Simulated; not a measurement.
## Unnamed-code run on PbO (P4mm, 4 atoms in the cell): self-consistent single point

Level of theory: PBE, PAW files (plane waves; the unnamed code).

Input as run:

Input for the unnamed code:
```yaml
# PbO
crystal:
  lattice:
    - [3.991940, 0.000000, 0.000000]
    - [0.000000, 3.991940, 0.000000]
    - [0.000000, 0.000000, 5.035060]
  atoms:
    - { symbol: Pb, position: [0.500000, 0.000000, 0.774930] }
    - { symbol: Pb, position: [0.000000, 0.500000, 0.235000] }
    - { symbol: O, position: [0.500000, 0.500000, 0.000000] }
    - { symbol: O, position: [0.000000, 0.000000, 0.000000] }
basis:
  ecutwfc: 420.0 eV
kpoints:
  mp_grid: { grid: [6, 6, 5] }
hamiltonian:
  xc: pbe
  pseudopotentials: { paw: { folder: ./paw }, kind: paw }
scf:
  occupations: { method: fermi_dirac, width: 0.02 eV }
output:
  forces: true
  eigenvalues: true
  stress: true
```

Output, abridged:

```
WARN dft: RAYON_NUM_THREADS=1 ignored (pool sized by the plan → 1); use --threads N
Pseudopotentials: kind: paw
Pseudopotential: Pb, paw, valence charge 14
Pseudopotential: O, paw, valence charge 6
Crystal: 4 atoms, lattice volume = 80.237 Å³
Basis set: ecut = 420 eV, 1577 PW (Γ), exchange–correlation on 54×54×72 points (8 copies of the dense FFT grid, shifted against one another)
Bands: 24, of which v1, the nominal top of the filled ones, is band 20 counted from 1 (19 counted from 0)
Symmetry: 8 space group operations
Space group: P4mm (ITA 99), of the structure as read, at distance tolerance 4.3e-5 Å
k-points: 30 of 180 (time reversal used)
Initial density: superposition of atomic densities (chi_scale 0.1, normalization cell, long waves kept (reshape's long-wave potential 0.12 eV rms))
Initial wavefunctions: pseudopotential atomic-orbital guess
Eigensolver: davidson
Functional: x = pbe(κ = 0.804, μ = 0.2195149727645171), c = pbe(β = 0.06672455060314922)
SCF iter   1: F=—  HF=-24952.301778 eV  |F-HF|=—  |Δ(HF+E_count)|=         —  Δρ=4.64e-2  dr2=2.01e0  ethr=3.10e-3  ⟨swp⟩=6.1  Hψ=3264  notcnv=0
all-band conjugate gradients solve this SCF's bands
preconditioner: auto → Resta (q_TF=auto, 2.429 Å⁻¹)
SCF iter   2: F=—  HF=-24951.924681 eV  |F-HF|=—  |Δ(HF+E_count)|=   3.77e-1  Δρ=2.16e-2  dr2=4.32e-1  ethr=3.10e-3  ⟨swp⟩=3.0  Hψ=1675  notcnv=0
SCF iter   3: F=—  HF=-24951.870990 eV  |F-HF|=—  |Δ(HF+E_count)|=   5.37e-2  Δρ=5.16e-3  dr2=2.98e-2  ethr=1.08e-3  ⟨swp⟩=3.0  Hψ=1433  notcnv=0
SCF iter   4: F=—  HF=-24951.877904 eV  |F-HF|=—  |Δ(HF+E_count)|=   6.91e-3  Δρ=1.20e-3  dr2=1.42e-3  ethr=7.45e-5  ⟨swp⟩=2.8  Hψ=1083  notcnv=0
SCF iter   5: F=—  HF=-24951.879200 eV  |F-HF|=—  |Δ(HF+E_count)|=   1.30e-3  Δρ=4.17e-4  dr2=1.70e-4  ethr=3.55e-6  ⟨swp⟩=2.0  Hψ=1104  notcnv=0
SCF iter   6: F=—  HF=-24951.879523 eV  |F-HF|=—  |Δ(HF+E_count)|=   3.24e-4  Δρ=7.35e-5  dr2=4.61e-6  ethr=4.26e-7  ⟨swp⟩=2.7  Hψ=1429  notcnv=0
SCF iter   7: F=—  HF=-24951.879503 eV  |F-HF|=—  |Δ(HF+E_count)|=   2.02e-5  Δρ=1.92e-5  dr2=3.46e-7  ethr=1.15e-8  ⟨swp⟩=2.1  Hψ=1284  notcnv=0
SCF iter   8: F=-24951.879504 eV  HF=-24951.879504 eV  |F-HF|=3.84e-8  |Δ(HF+E_count)|=   7.21e-7  Δρ=5.84e-6  dr2=3.00e-8  ethr=2.50e-10  ⟨swp⟩=7.7  Hψ=3611  notcnv=0
SCF 1 converged in 8 iterations: F = -24951.879504 eV  dr2 = 3.00e-8
SCF converged after 8 iterations
Free energy (F): -24951.879504 eV
Harris-Foulkes:  -24951.879504 eV  (|F-HF|=3.84e-8)
Internal energy: -24951.879504 eV  (E = F + TS)
E sigma→0 (E₀):  -24951.879504 eV
Fermi energy:    9.254783 eV
--- Per-component energies (eV) ---
  E_band       = -102.610052
  E_kinetic    = 924.904560
  E_local      = -3102.822837  (includes V_loc(G=0)·N_el)
  E_nonlocal   = 718.596381
  E_hartree    = 1221.792119
  E_xc         = -554.544364
  E_vxc        = -458.399838  (∫ρ·V_xc dr)
  E_paw        = -21113.702056  (= ΣΔE_a)
  E_vpaw       = -628.472167  (= ΣTr[D̂ρ^β])
  E_aug_tail   = 0.001475  (compensation charges beyond the density's cutoff)
  E_ewald      = -3046.104781
  E_smearing   = -0.000000  (= −TS)
  E_closure    = 0.000000  (closes the sum)
  Σ components = -24951.879504   (vs F -24951.879504, Δ=0.00e0)
--- Forces (eV/Å), atoms counted from 1 ---
  atom   1  Pb     0.00000000     0.00000000    -0.94994039
  atom   2  Pb    -0.00000000     0.00000000     0.51323623
  atom   3  O     -0.00000000     0.00000000     0.21834869
  atom   4  O      0.00000000     0.00000000     0.21834869
  max |Σ_I F_I| component: 6.79e-6 eV/Å
--- Stress (GPa, compression-positive) ---
        5.364315       0.000000       0.000000
        0.000000       5.364315       0.000000
        0.000000       0.000000       5.009329
  P = ⅓ Tr σ = 5.2460 GPa (52.460 kbar)
  The stress holds the Pulay correction. Without it, at fixed plane waves, as pw.x and ABINIT print it: P = 5.0536 GPa
--- Band table (eV; the first three rows and the last of 30) ---
  k-point 0: bands = ["-9.9090", "-9.3856", "-7.4447", "-7.4447", "-7.3823", "-7.3567", "-7.2912", "-7.2031", "-7.2031", "-7.1860", "-7.1531", "-5.7947", "1.3930", "2.0603", "4.2078", "4.2078", "6.7897", "6.7897", "6.8403", "8.5399", "10.8717", [...]
  k-point 1: bands = ["-9.9019", "-9.3811", "-7.4316", "-7.4316", "-7.3699", "-7.3662", "-7.2861", "-7.2191", "-7.2191", "-7.1888", "-7.1583", "-5.7906", "0.6797", "3.0027", "4.2559", "4.2559", "6.7822", "6.7822", "6.8264", "8.3478", "10.6008", [...]
  k-point 2: bands = ["-9.8902", "-9.3738", "-7.4051", "-7.4051", "-7.3815", "-7.3482", "-7.2768", "-7.2503", "-7.2503", "-7.1947", "-7.1677", "-5.7840", "0.1431", "4.0225", "4.3370", "4.3370", "6.7679", "6.7679", "6.8044", "7.8275", "10.4205", [...]
  k-point 29: bands = ["-9.5211", "-9.5211", "-7.3453", "-7.2894", "-7.2826", "-7.2491", "-7.2491", "-7.2335", "-7.2104", "-7.1856", "-6.3684", "-6.3684", "0.2795", "0.3753", "4.7372", "4.7372", "6.3939", "6.5494", "7.4270", "7.4485", "11.7066", [...]
```

The run converged in 8 iterations.

The starting cell has typed, rounded lattice constants, without a prior relaxation at this level. Its lattice was rescaled by up to half a per cent. One atom was moved a little off its site on purpose. Spin-orbit coupling is off. With a pressure of about 5 GPa the cell is away from its equilibrium volume at this level. The unnamed code's pressure includes its estimate of the finite-basis (Pulay) stress.
